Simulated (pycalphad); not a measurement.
Computed with pycalphad from the COST 507 light-alloy database (1999), at 1 atm. The data set is of 1999 and partly superseded. Phase fractions are per mole of atoms.

Give the equilibrium state of Mn-2.6Al (at.%) at 910 K.

α-Mn, fraction 0.505, with 1.9 Al at.%; β-Mn, fraction 0.495, with 3.3 Al at.%.
